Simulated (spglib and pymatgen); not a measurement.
Space group P6₃mc (No. 186); a = b = 4.857 Å, c = 7.727 Å, α = β = 90.00°, γ = 120.00°

```json
[
 {"atom": "Nd", "site": "2a", "symmetry": "3m.", "x": "0.0000", "y": "0.0000", "z": "0.0113"},
 {"atom": "Ag", "site": "2b", "symmetry": "3m.", "x": "0.6667", "y": "0.3333", "z": "0.3214"},
 {"atom": "Pb", "site": "2b", "symmetry": "3m.", "x": "0.3333", "y": "0.6667", "z": "0.2308"}
]
```

### Question
Compute the powder pattern for neutron radiation (λ = 1.5401 Å).

### Answer
Simulated powder pattern, neutron, λ = 1.5401 Å (kinematic, ideal powder, no thermal factors, coherent scattering alone; the 30 strongest lines at most, above 1 %, up to 2θ = 90°):

```tsv
2θ (°)	d (Å)	I/Imax (%)	hkl
22.99	3.864	4.3	(0002)
24.06	3.694	18	(1 0 -1 1)
31.40	2.845	100	(1 0 -1 2)
36.98	2.428	97	(1 1 -2 0)
41.04	2.197	32	(1 0 -1 3)
43.99	2.056	7.8	(1 1 -2 2)
44.60	2.029	5.8	(2 0 -2 1)
46.98	1.932	8.8	(0004)
49.28	1.847	45	(2 0 -2 2)
52.04	1.756	3.4	(1 0 -1 4)
56.42	1.629	18	(2 0 -2 3)
59.28	1.557	7.3	(2 1 -3 1)
61.24	1.512	34	(1 1 -2 4)
63.17	1.470	60	(2 1 -3 2)
64.12	1.451	25	(1 0 -1 5)
65.54	1.423	2.4	(2 0 -2 4)
66.63	1.402	37	(3 0 -3 0)
69.39	1.353	27	(2 1 -3 3)
71.50	1.318	3.6	(3 0 -3 2)
76.39	1.245	20	(2 0 -2 5)
77.41	1.231	7.3	(1 0 -1 6)
77.70	1.228	3.9	(2 1 -3 4)
78.72	1.214	30	(2 2 -4 0)
83.33	1.158	3.1	(2 2 -4 2)
83.76	1.154	4.7	(3 1 -4 1)
85.19	1.138	7.7	(1 1 -2 6)
85.47	1.135	23	(3 0 -3 4)
87.19	1.117	41	(3 1 -4 2)
88.04	1.108	35	(2 1 -3 5)
89.04	1.098	6.3	(2 0 -2 6)
```

Coordinates from mp-20880 of the Materials Project (computed, not measured). By spglib and pymatgen, symprec 0.01 Å.
